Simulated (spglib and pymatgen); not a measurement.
Space group P6₃/mmc (No. 194); a = b = 4.005 Å, c = 5.015 Å, α = β = 90.00°, γ = 120.00°

| atom | site | symmetry | x | y | z |
|---|---|---|---|---|---|
| Co | 2d | -6m2 | 0.6667 | 0.3333 | 0.2500 |
| Co | 2a | -3m. | 0.0000 | 0.0000 | 0.0000 |
| Ge | 2c | -6m2 | 0.3333 | 0.6667 | 0.2500 |

In the conventional cell, repeated periodically, the Co atom at (0.6667, 0.3333, 0.2500) of the first cell is removed; no atom relaxes.

What space group results, and how do the sites split?

Hexagonal, point group -6m2 (order 12, from 24), Pearson symbol hP5. Sites in one of the equivalent settings:

Space group P-6m2 (No. 187); a = 4.005 Å, b = 4.005 Å, c = 5.015 Å, α = 90.00°, β = 90.00°, γ = 120.00°

```tsv
atom	site	symmetry	x	y	z
Co	1d	-6m2	0.3333	0.6667	0.5000
Co	2g	3m.	0.0000	0.0000	0.2500
Ge	1c	-6m2	0.3333	0.6667	0.0000
Ge	1f	-6m2	0.6667	0.3333	0.5000
```

Coordinates from mp-1667 of the Materials Project (computed, not measured). By spglib and pymatgen, symprec 0.01 Å.
